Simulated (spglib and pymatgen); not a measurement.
## Bi$_{2}$Pd$_{5}$ structure problem

Bi2Pd5: monoclinic, a = 14.3038 Å, b = 5.8691 Å, c = 6.8021 Å, α = 90.00°, β = 117.31°, γ = 90.00°.

Q: Give the spacings of the planes (1 2 -2) and (3 -2 0) and the angle between them.

A: d(1 2 -2) = 2.193 Å, d(3 -2 0) = 2.412 Å, angle between normals 134.9°; both lie in the zone [-2 -3 -4].

Q: Compute d for (102) and (301) and their interplanar angle.

A: d(102) = 2.677 Å, d(301) = 2.900 Å, angle between normals 26.7°; both lie in the zone [010].

Q: Give the spacings of the planes (203) and (3 -2 -1) and the angle between them.

A: d(203) = 1.708 Å, d(3 -2 -1) = 2.474 Å, angle between normals 90.8°; both lie in the zone [6 11 -4].

Coordinates from mp-30464 of the Materials Project (computed, not measured). (spglib and pymatgen; tolerance 0.01 Å.)
